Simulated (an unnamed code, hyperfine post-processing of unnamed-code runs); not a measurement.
# 23Na NMR of paramagnetic Na2CrF4

How far does Cr shift the 23Na and 19F resonances of Na2CrF4 at 320 K?

Main program and level: unnamed code; DFT, PBEsol+U, plane-wave PAW, default files (PAW set soft_2), collinear spin, scalar-relativistic.

**1. Set-up**

The structure is monoclinic, space group P2_1/c (No. 14). The conventional cell has a = 3.348 Å, b = 9.549 Å, c = 5.665 Å, α = 90.00°, β = 92.85°, γ = 90.00°. Nearest to Cr lie 6 F at 1.99 to 2.43 Å. Na has 7 F at 2.28 to 2.73 Å nearest. Nearest to F lie 1 Cr at 1.99 Å and 4 Na at 2.31 to 2.43 Å. F has 2 Cr at 2.00 to 2.43 Å and 3 Na at 2.28 to 2.73 Å nearest. Farther neighbours and most contacts between anions are not listed.

The cell is an entry of the Crystallography Open Database; it need not be the form that is stable at ambient conditions. The atoms were relaxed beforehand at this level of theory at fixed cell, with all moments parallel.

**2. The ferromagnetic state**

The hyperfine field is read from the state with all Cr moments parallel, which stands for the saturated paramagnet. A Hubbard U holds the open shell closer to the ion than the plain functional does, which changes how much spin reaches the ligands.

Contents of input.yaml:

```yaml
crystal:
  lattice:
    - [3.348, 0.0, 0.0]
    - [0.0, 9.549, 0.0]
    - [-0.281671583, 0.0, 5.6579931176]
  atoms:
    - { symbol: Cr, position: [0.0, 0.5, 0.5], spin: 4.0 }
    - { symbol: Cr, position: [0.0, 0.0, 0.0], spin: 4.0 }
    - { symbol: Na, position: [0.5131238448, 0.3174365238, 0.9255103227] }
    - { symbol: Na, position: [0.4868761552, 0.8174365238, 0.5744896773] }
    - { symbol: Na, position: [0.4868761552, 0.6825634762, 0.0744896773] }
    - { symbol: Na, position: [0.5131238448, 0.1825634762, 0.4255103227] }
    - { symbol: F, position: [0.0062708646, 0.3073642261, 0.6353283056] }
    - { symbol: F, position: [0.9937291354, 0.8073642261, 0.8646716944] }
    - { symbol: F, position: [0.9937291354, 0.6926357739, 0.3646716944] }
    - { symbol: F, position: [0.0062708646, 0.1926357739, 0.1353283056] }
    - { symbol: F, position: [0.5645085126, 0.0494923482, 0.7602359788] }
    - { symbol: F, position: [0.4354914874, 0.5494923482, 0.7397640212] }
    - { symbol: F, position: [0.4354914874, 0.9505076518, 0.2397640212] }
    - { symbol: F, position: [0.5645085126, 0.4505076518, 0.2602359788] }
magnetization:
  spin_polarized: true
kpoints:
  mp_grid: { grid: [6, 2, 4] }
scf:
  lower_state_search: "off"
  occupations: { method: fermi_dirac, width: 0.02 }
hamiltonian:
  xc: pbesol
  hubbard: [{ species: Cr, l: d, u_eff: 3.7 }]
output:
  efg:
    contact_densities: true
    quadrupole_moments_barn: { Cr: -0.15, Na: 0.104 }
  forces: false
  write_density: true
  write_potential: true
  elf: true
  volumetric_format: npy
```

Launch:

```console
$ dft run input.yaml --threads 4 --pin off --max-ram 8192MiB --backend cpu --events-out ev --progress --plain --runs-dir out
```

Numbers of over 12 decimals in the logs are rounded to 6 here.

What it wrote:

```text
[a pick of lines, long numbers rounded; other set-up, energy and force rows are left out]
Functional definition: PBEsol
Crystal: 14 atoms, lattice volume = 180.886 Å³
Basis set: ecut = 420 eV, 3547 PW (Γ)
Symmetry: 4 space group operations
Magnetic group: BNS 14.75 (UNI 82), of the structure as read, at distance tolerance 5.7e-5 Å
k-points: 28 of 48
Functional: x = pbesol(κ = 0.804, μ = 0.123457), c = pbesol(β = 0.046)
SCF iter   1: F=—  HF=-19032.823943 eV  |F-HF|=—  |Δ(HF+E_count)|=         —  Δρ=1.41e-1 (↑1.41e-1 ↓9.55e-2)  dr2=8.06e1  dr2_m=2.40e0  M=8.000 μB ∫|m|=9.097 μB  β_m=0.30  ethr=3.10e-3  ⟨swp⟩=6.0  Hψ=15248  notcnv=0  defer=61
preconditioner: auto → Resta (q_TF=auto, 2.548 Å⁻¹)  ε∞=4.2  [insulator: Δε(μ)=0.391 eV  Ē_g=13.057 eV  σ=0.020 eV  W_gap=1.00  n_scr=52 (ndim 8)  ℏωp=23.4 eV  f_vac=0.038  D(μ)=0.00/eV (n_scr^D=0)  ε∞_Penn≈4.2]
SCF iter   2: F=—  HF=-19016.344404 eV  |F-HF|=—  |Δ(HF+E_count)|=    1.65e1  Δρ=4.08e-2 (↑4.08e-2 ↓2.93e-2)  dr2=6.20e0  dr2_m=4.50e-1  M=8.000 μB ∫|m|=8.553 μB  β_m=0.30  ethr=3.10e-3  ⟨swp⟩=3.3  Hψ=9538  notcnv=0  defer=478
SCF iter   3: F=—  HF=-19015.784518 eV  |F-HF|=—  |Δ(HF+E_count)|=   5.60e-1  Δρ=2.72e-2 (↑2.72e-2 ↓1.97e-2)  dr2=2.98e0  dr2_m=2.00e-1  M=8.000 μB ∫|m|=8.423 μB  β_m=0.63  ethr=3.10e-3  ⟨swp⟩=2.9  Hψ=6326  notcnv=0  defer=537
SCF iter   4: F=—  HF=-19015.841555 eV  |F-HF|=—  |Δ(HF+E_count)|=   5.70e-2  Δρ=9.00e-3 (↑9.00e-3 ↓8.81e-3)  dr2=4.69e-1  dr2_m=1.02e-2  M=8.000 μB ∫|m|=8.246 μB  β_m=0.62  ethr=2.48e-3  ⟨swp⟩=3.1  Hψ=8800  notcnv=0  defer=525
SCF iter   5: F=—  HF=-19015.717267 eV  |F-HF|=—  |Δ(HF+E_count)|=   1.24e-1  Δρ=3.30e-3 (↑3.30e-3 ↓2.24e-3)  dr2=7.26e-2  dr2_m=2.25e-3  M=8.000 μB ∫|m|=8.193 μB  β_m=0.71  ethr=3.91e-4  ⟨swp⟩=2.8  Hψ=7605  notcnv=0  defer=513
SCF iter   6: F=—  HF=-19015.710349 eV  |F-HF|=—  |Δ(HF+E_count)|=   6.92e-3  Δρ=1.11e-3 (↑1.11e-3 ↓9.96e-4)  dr2=1.04e-2  dr2_m=1.11e-4  M=8.000 μB ∫|m|=8.186 μB  β_m=0.84  ethr=6.05e-5  ⟨swp⟩=3.3  Hψ=6477  notcnv=0  defer=513
SCF iter   7: F=—  HF=-19015.714261 eV  |F-HF|=—  |Δ(HF+E_count)|=   3.91e-3  Δρ=7.06e-4 (↑7.06e-4 ↓6.72e-4)  dr2=2.37e-3  dr2_m=1.77e-5  M=8.000 μB ∫|m|=8.186 μB  β_m=0.80  ethr=8.71e-6  ⟨swp⟩=2.7  Hψ=6742  notcnv=0  defer=513
SCF iter   8: F=—  HF=-19015.714657 eV  |F-HF|=—  |Δ(HF+E_count)|=   3.96e-4  Δρ=2.75e-4 (↑2.75e-4 ↓2.41e-4)  dr2=4.46e-4  dr2_m=5.74e-6  M=8.000 μB ∫|m|=8.186 μB  β_m=0.79  ethr=1.97e-6  ⟨swp⟩=2.1  Hψ=7151  notcnv=0  defer=513
SCF iter   9: F=—  HF=-19015.714838 eV  |F-HF|=—  |Δ(HF+E_count)|=   1.81e-4  Δρ=8.37e-5 (↑8.11e-5 ↓8.37e-5)  dr2=5.54e-5  dr2_m=1.40e-6  M=8.000 μB ∫|m|=8.186 μB  β_m=0.90  ethr=3.72e-7  ⟨swp⟩=2.0  Hψ=5881  notcnv=0  defer=513
SCF iter  10: F=—  HF=-19015.714905 eV  |F-HF|=—  |Δ(HF+E_count)|=   6.74e-5  Δρ=7.15e-5 (↑7.15e-5 ↓3.70e-5)  dr2=1.40e-5  dr2_m=9.85e-7  M=8.000 μB ∫|m|=8.186 μB  β_m=0.85  ethr=4.61e-8  ⟨swp⟩=2.0  Hψ=7528  notcnv=0  defer=513
SCF iter  11: F=—  HF=-19015.714913 eV  |F-HF|=—  |Δ(HF+E_count)|=   7.54e-6  Δρ=2.41e-5 (↑2.41e-5 ↓1.27e-5)  dr2=1.26e-6  dr2_m=1.70e-7  M=8.000 μB ∫|m|=8.187 μB  β_m=0.87  ethr=1.16e-8  ⟨swp⟩=2.0  Hψ=7215  notcnv=0  defer=513
SCF iter  12: F=—  HF=-19015.714914 eV  |F-HF|=—  |Δ(HF+E_count)|=   1.11e-6  Δρ=1.05e-5 (↑1.05e-5 ↓4.74e-6)  dr2=1.89e-7  dr2_m=3.84e-8  M=8.000 μB ∫|m|=8.186 μB  β_m=0.93  ethr=1.05e-9  ⟨swp⟩=2.0  Hψ=7123  notcnv=0  defer=513
iter 13 met the thresholds in force, and the SCF goes on: an eigenvalue changes by 0.54 meV, over its tolerance of 0.50 meV (output.eigenvalues, Limitations)
SCF iter  13: F=-19015.714914 eV  HF=-19015.714914 eV  |F-HF|=1.01e-8  |Δ(HF+E_count)|=   2.78e-7  Δρ=4.62e-6 (↑4.62e-6 ↓1.42e-6)  dr2=3.59e-8  dr2_m=7.79e-9  M=8.000 μB ∫|m|=8.186 μB  β_m=0.97  ethr=8.33e-11  ⟨swp⟩=9.9  Hψ=14831  notcnv=0
iter 14 met the thresholds in force, and the SCF goes on: an eigenvalue changes by 0.11 meV, over its tolerance of 0.06 meV (output.eigenvalues, Limitations)
SCF iter  14: F=-19015.714914 eV  HF=-19015.714914 eV  |F-HF|=3.80e-9  |Δ(HF+E_count)|=   4.11e-8  Δρ=1.70e-6 (↑1.70e-6 ↓7.19e-7)  dr2=6.72e-9  dr2_m=9.80e-10  M=8.000 μB ∫|m|=8.186 μB  β_m=1.00  ethr=2.99e-11  ⟨swp⟩=1.0  Hψ=11430  notcnv=0
SCF iter  15: F=-19015.714914 eV  HF=-19015.714914 eV  |F-HF|=5.34e-9  |Δ(HF+E_count)|=   9.92e-9  Δρ=1.51e-6 (↑1.51e-6 ↓7.63e-7)  dr2=6.77e-9  dr2_m=5.65e-10  M=8.000 μB ∫|m|=8.186 μB  ethr=5.60e-12  ⟨swp⟩=1.0  Hψ=11807  notcnv=0
SCF 1 converged in 15 iterations: F = -19015.714914 eV  dr2 = 6.77e-9
SCF converged after 15 iterations
an eigenvalue changed by more than its tolerance at an iteration that met the thresholds in force, so the SCF went on 2 times, its first undamped step at iteration 14: the last check found none over its tolerance
Magnetization: 8.0000 μB (64.0000 up, 56.0000 down)
Absolute magnetization: 8.1981 μB (∫|ρ↑−ρ↓|, with the PAW one-centre terms)
Per-site moments (μB) at R_I (Å): [(3.082664, 0.821927), (3.082664, 0.821927), (0.00058205, 0.941321), (0.00058205, 0.941321), (0.00058205, 0.941321), (0.00058205, 0.941321), (0.00181138, 0.821927), (0.00181138, 0.821927), (0.00181138, 0.821927), (0.00181138, 0.821927), (0.018823, 0.824705), (0.018823, 0.824705), (0.018823, 0.824705), (0.018823, 0.824705)]
Free energy (F): -19015.714914 eV
Fermi energy:    6.460189 eV
--- PAW observables at the nuclei: V_zz in 10²¹ V/m², potentials from the cell's mean, atoms counted from 1 ---
  atom   1  Cr V_zz =    -4.784008   η = 0.1952   by run symmetry: allowed   C_q = +17.3515 MHz
            electrostatic potential = -2854.030105 V   contact ρ = 76126.337478 e/Å³   contact ρ_s (e/Å³): all electrons -2.334282, valence +4.704220
  atom   2  Cr V_zz =    -4.784008   η = 0.1952   by run symmetry: allowed   C_q = +17.3515 MHz
            electrostatic potential = -2854.030105 V   contact ρ = 76126.337478 e/Å³   contact ρ_s (e/Å³): all electrons -2.334282, valence +4.704220
  atom   3  Na V_zz =    -0.637927   η = 0.5363   by run symmetry: allowed   C_q = -1.6042 MHz
            electrostatic potential = -977.161398 V   contact ρ = 5875.755614 e/Å³   contact ρ_s (e/Å³): all electrons +0.020555, valence +0.020046
  atom   4  Na V_zz =    -0.637927   η = 0.5363   by run symmetry: allowed   C_q = -1.6042 MHz
            electrostatic potential = -977.161398 V   contact ρ = 5875.755614 e/Å³   contact ρ_s (e/Å³): all electrons +0.020555, valence +0.020046
  atom   5  Na V_zz =    -0.637927   η = 0.5363   by run symmetry: allowed   C_q = -1.6042 MHz
            electrostatic potential = -977.161398 V   contact ρ = 5875.755614 e/Å³   contact ρ_s (e/Å³): all electrons +0.020555, valence +0.020046
  atom   6  Na V_zz =    -0.637927   η = 0.5363   by run symmetry: allowed   C_q = -1.6042 MHz
            electrostatic potential = -977.161398 V   contact ρ = 5875.755614 e/Å³   contact ρ_s (e/Å³): all electrons +0.020555, valence +0.020046
  atom   7  F  V_zz =    +4.279708   η = 0.2208   by run symmetry: allowed
            electrostatic potential = -735.380949 V   contact ρ = 3108.599441 e/Å³   contact ρ_s (e/Å³): all electrons -0.042949, valence -0.043863
  atom   8  F  V_zz =    +4.279708   η = 0.2208   by run symmetry: allowed
            electrostatic potential = -735.380949 V   contact ρ = 3108.599441 e/Å³   contact ρ_s (e/Å³): all electrons -0.042949, valence -0.043863
  atom   9  F  V_zz =    +4.279708   η = 0.2208   by run symmetry: allowed
            electrostatic potential = -735.380949 V   contact ρ = 3108.599441 e/Å³   contact ρ_s (e/Å³): all electrons -0.042949, valence -0.043863
  atom  10  F  V_zz =    +4.279708   η = 0.2208   by run symmetry: allowed
            electrostatic potential = -735.380949 V   contact ρ = 3108.599441 e/Å³   contact ρ_s (e/Å³): all electrons -0.042949, valence -0.043863
  atom  11  F  V_zz =    +4.608212   η = 0.3575   by run symmetry: allowed
            electrostatic potential = -735.493129 V   contact ρ = 3109.124205 e/Å³   contact ρ_s (e/Å³): all electrons +0.416672, valence +0.471439
  atom  12  F  V_zz =    +4.608212   η = 0.3575   by run symmetry: allowed
            electrostatic potential = -735.493129 V   contact ρ = 3109.124205 e/Å³   contact ρ_s (e/Å³): all electrons +0.416672, valence +0.471439
  atom  13  F  V_zz =    +4.608212   η = 0.3575   by run symmetry: allowed
            electrostatic potential = -735.493129 V   contact ρ = 3109.124205 e/Å³   contact ρ_s (e/Å³): all electrons +0.416672, valence +0.471439
  atom  14  F  V_zz =    +4.608212   η = 0.3575   by run symmetry: allowed
            electrostatic potential = -735.493129 V   contact ρ = 3109.124205 e/Å³   contact ρ_s (e/Å³): all electrons +0.416672, valence +0.471439
--- Band table (eV; the first three rows and the last of 56) ---
  k-point 0 ↑: bands = ["-66.2563", "-66.2563", "-45.1591", "-45.1583", "-45.1533", "-45.1502", "-37.9437", "-37.9437", "-37.9157", "-37.9157", "-37.4354", "-37.4354", "-18.1190", "-18.0828", "-18.0332", "-17.9010", "-17.8372", "-17.7519", "-17.6391", "-17.5309", "-17.2334", "-17.2330", "-17.2200", "-17.2186", "-17.2175", "-17.1594", "-17.1542", "-17.0431", "-17.0342", "-17.0216", "-16.8883", "-16.8197", "-1.1224", " [...]
  k-point 1 ↑: bands = ["-66.2563", "-66.2563", "-45.1580", "-45.1574", "-45.1542", "-45.1516", "-37.9437", "-37.9437", "-37.9157", "-37.9157", "-37.4354", "-37.4354", "-18.1768", "-18.0979", "-18.0178", "-17.8826", "-17.8305", "-17.7279", "-17.5728", "-17.5397", "-17.2318", "-17.2301", "-17.2211", "-17.2196", "-17.2164", "-17.1894", "-17.1433", "-17.0709", "-17.0273", "-16.9605", "-16.9257", "-16.8608", "-1.0519", " [...]
  k-point 2 ↑: bands = ["-66.2563", "-66.2563", "-45.1561", "-45.1561", "-45.1545", "-45.1545", "-37.9437", "-37.9437", "-37.9157", "-37.9157", "-37.4354", "-37.4354", "-18.1747", "-18.1747", "-17.9554", "-17.9554", "-17.7209", "-17.7209", "-17.5518", "-17.5518", "-17.2276", "-17.2276", "-17.2248", "-17.2248", "-17.2162", "-17.2162", "-17.0717", "-17.0717", "-17.0121", "-17.0121", "-16.9186", "-16.9186", "-0.9223", " [...]
  k-point 27 ↓: bands = ["-62.4825", "-62.4825", "-45.1506", "-45.1506", "-45.1490", "-45.1490", "-34.4878", "-34.4878", "-34.4553", "-34.4553", "-33.2330", "-33.2330", "-17.9521", "-17.9521", "-17.8939", "-17.8939", "-17.6914", "-17.6914", "-17.6549", "-17.6549", "-17.2516", "-17.2516", "-17.2312", "-17.2312", "-17.0664", "-17.0664", "-17.0490", "-17.0490", "-16.9899", "-16.9899", "-16.9724", "-16.9724", "-0.4900",  [...]
Occupation matrices written to <dir>
```

It took 25 s on 4 threads of Arm Neoverse V2, shared host; peak memory 1.1 GiB.

The cell holds 8.00 μB on 2 Cr, so S = 2.00. The contact field is B = (2μ₀/3) μB ρ_s, 7.769 T for 1 e/Å³, and A_iso = γB/(2πS) sums over all ions. The valence part leaves out the polarisation of the shells that the files keep in the core (H has none; for Li and Na most or all inner electrons count as valence):

```csv
site,atom,atoms in cell,links to Cr,field (T),valence part (T),A_iso (MHz)
Na,3,4,"6 Cr through links of 86 to 93° (3), 98 to 106° (5), 123° (1) and 136° (1)",0.160,0.156,0.900
F(1),7,4,bonded to 1 Cr at 1.99 Å,-0.334,-0.341,-6.69
F(2),11,4,bonded to 2 Cr at 2.00 to 2.43 Å,3.24,3.66,64.9
```

Spin density in the bc plane at fractional x = 0.000, with atoms of Cr and F within 0.2 Å of it.

Ten even steps from '0' (-0.1 e/Å³) to '9' (4.9 e/Å³), each cell a mean:
```
731000000000000000000000004
210000000000000000000000001
000000000000000000000000000
000000000000000000000000000
000000000000000000000000000
000000000000010000000000000
000000000000143100000000000
000000000000397200000000000
000000000000375100000000000
000000000000121000000000000
000000000000000000000000000
000000000000000000000000000
000000000000000000000000000
100000000000000000000000001
410000000000000000000000013
930000000000000000000000017
```
Columns run along b (9.5 Å), rows up along c (5.7 Å). Atoms in or near the plane, at fractional coordinates: Cr at (0.50, 0.50), Cr at (0.00, 0.00), F at (0.31, 0.64), F at (0.81, 0.86), F at (0.69, 0.36), F at (0.19, 0.14).

**3. One ion reversed at a time**

Above the ordering point the moments are not free: their couplings set the Weiss constant, which scales every shift. Reversing one ion measures these couplings, and shows at once how much of each shift that ion sends.

Changes to input.yaml since step 2:

```diff
@@ -6,4 +6,4 @@
   atoms:
-    - { symbol: Cr, position: [0.0, 0.5, 0.5], spin: 4.0 }
-    - { symbol: Cr, position: [0.0, 0.0, 0.0], spin: 4.0 }
+    - { symbol: Cr, position: [0.0, 0.5, 0.5], spin: -3.1 }
+    - { symbol: Cr, position: [0.0, 0.0, 0.0], spin: 3.1 }
     - { symbol: Na, position: [0.5131238448, 0.3174365238, 0.9255103227] }
@@ -35,5 +35 @@
   forces: false
-  write_density: true
-  write_potential: true
-  elf: true
-  volumetric_format: npy
```

What it wrote:

```text
[a pick of lines, long numbers rounded; other set-up, energy and force rows are left out]
[...]
atom   1  Cr V_zz =    -4.789584   η = 0.1947   by run symmetry: allowed   C_q = +17.3717 MHz
[...]
atom   2  Cr V_zz =    -4.789583   η = 0.1947   by run symmetry: allowed   C_q = +17.3717 MHz
[...]
atom   3  Na V_zz =    -0.637927   η = 0.5361   by run symmetry: allowed   C_q = -1.6042 MHz
[...]
atom   4  Na V_zz =    -0.637926   η = 0.5361   by run symmetry: allowed   C_q = -1.6042 MHz
[...]
atom   5  Na V_zz =    -0.637927   η = 0.5361   by run symmetry: allowed   C_q = -1.6042 MHz
[...]
atom   6  Na V_zz =    -0.637926   η = 0.5361   by run symmetry: allowed   C_q = -1.6042 MHz
[...]
atom   7  F  V_zz =    +4.274681   η = 0.2209   by run symmetry: allowed
[...]
atom   8  F  V_zz =    +4.274682   η = 0.2209   by run symmetry: allowed
[...]
atom   9  F  V_zz =    +4.274681   η = 0.2209   by run symmetry: allowed
[...]
atom  10  F  V_zz =    +4.274682   η = 0.2209   by run symmetry: allowed
[...]
atom  11  F  V_zz =    +4.607759   η = 0.3573   by run symmetry: allowed
[...]
atom  12  F  V_zz =    +4.607758   η = 0.3573   by run symmetry: allowed
[...]
atom  13  F  V_zz =    +4.607759   η = 0.3573   by run symmetry: allowed
[...]
atom  14  F  V_zz =    +4.607758   η = 0.3573   by run symmetry: allowed
[...]
Occupation matrices written to <dir>
```

It took 23 s on 4 threads; peak memory 1.1 GiB; 89 s of CPU time.

The parallel state has -19015.7149 eV at zero smearing. Each flip reverses one ion with all its periodic images. It gives an energy and, by half the change of the contact field, the share of that set of ions in each shift at 320 K (ppm; atoms of one site can get unlike shares):

```csv
atom reversed,energy (eV),change (meV),Na,F(1),F(2)
Cr1,-19015.7141,0.8,115 / 556,-1720 / 322,20 / 13600
```

In mean-field theory Θ = ΔE (S + 1) / (6 S k_B): Θ = 2 K. Couplings between an ion and its own images are missing, and in this cell images lie no farther than 1.2 times the shortest distance between magnetic ions, so couplings that may matter are lost and this Θ is not relied on. Θ = 0 is used for the shifts.

**4. Other levels of theory**

Spin transfer to the ligands hangs on how far the functional delocalises the open shell, so other levels show how much the fields depend on it.

Contact fields (T) with all moments parallel; times on 4 threads of Arm Neoverse V2, shared host. Each level takes the cutoff that its files ask for.

```csv
level,moment (μB),time,Na,F(1),F(2)
PBEsol +U Cr 3.7 eV,8.00,25 s,0.160,-0.334,3.24
r2SCAN +U Cr 2 eV,8.00,40 s,0.147,0.221,4.39
LDA +U Cr 4.5 eV,8.00,16 s,0.177,-0.664,2.62
```

**5. Shifts at temperature**

The shift is δ = B · g μB (S + 1) / (3 k_B (T − Θ)) with g = 2; at 320 K and Θ = 0 K one tesla gives 4198 ppm. The anisotropy is a sum over point dipoles on the Cr ions, scaled alike; on atoms bound to Cr, spin in their own p shell adds an anisotropy that this leaves out.

```csv
site,nucleus,δ_iso (ppm),reduced anisotropy (ppm),asymmetry
Na,23Na,670,827,0.12
F(1),19F,-1400,4210,0.14
F(2),19F,13600,-2970,0.97
```

The reduced anisotropy is δ_zz − δ_iso, with zz the principal value farthest from δ_iso. The Weiss constant adds its own doubt: exchange couplings from semilocal functionals with a U can miss even their sign, and a Θ lower by 100 K would lower every shift by 24 %.

23Na MAS at 7.05 T (79.4 MHz), 60 kHz, 320 K; contact and dipolar shift alone, no orbital or quadrupolar part; lines under 1.5 % of the strongest are left out. Lines of the NMR spectrum (strongest = 100):

```csv
position (ppm),label,intensity
-84.8,Na -1,10
670.4,Na centre,100
1425.7,Na +1,7.2
2180.9,Na +2,1.9
```

**6. Outcome**

```json
{"spin of Cr": "2.00", "Weiss constant, mean field (rough, not used)": "2 K", "23Na contact shift at 320 K, Θ = 0 K": "670 ppm", "19F contact shift at 320 K, Θ = 0 K": "-1400, 13600 ppm"}
```

In words: At 320 K the Cr moments shift 23Na on Na by 670 ppm, 19F on F(1) by -1400 ppm and 19F on F(2) by 13600 ppm, scaled with a pure Curie law. No measured Weiss constant is at hand, and the one from single flips is too rough to scale with, so the shifts are given for a pure Curie law; each 30 K of Θ would move them by about 9 %. Over the levels shown that keep the moment, the field at Na runs from 0.147 T (r2SCAN +U Cr 2 eV) to 0.177 T (LDA +U Cr 4.5 eV); among the sites in the table it changes sign at F(1). On F(1) the levels differ even in sign, so neither size nor sign of that shift is settled. 2 further runs of this session (trial settings, or flips that did not finish) are not shown. All this holds only well above the ordering temperature and the strongest exchange, neither of which is computed. The orbital (chemical) shift and the pseudocontact shift from g anisotropy are not included. For anions bound to the magnetic ion the point-dipole anisotropy lacks the spin in their own p orbitals, and their lines are broad and relax fast. The dipole sum is for a spherical crystallite; bulk susceptibility, which broadens real lines, and quadrupolar couplings are left out.

[Logs are printed without paths, hosts, clocks, repeated set-up lines and the standing remarks that a program may print on its own settings, such as how far it seeks lower states.]

[Hosts, paths, dates, database ids (printed as entryN), source tags and the programs' standing remarks are cut or masked in the printed files.]
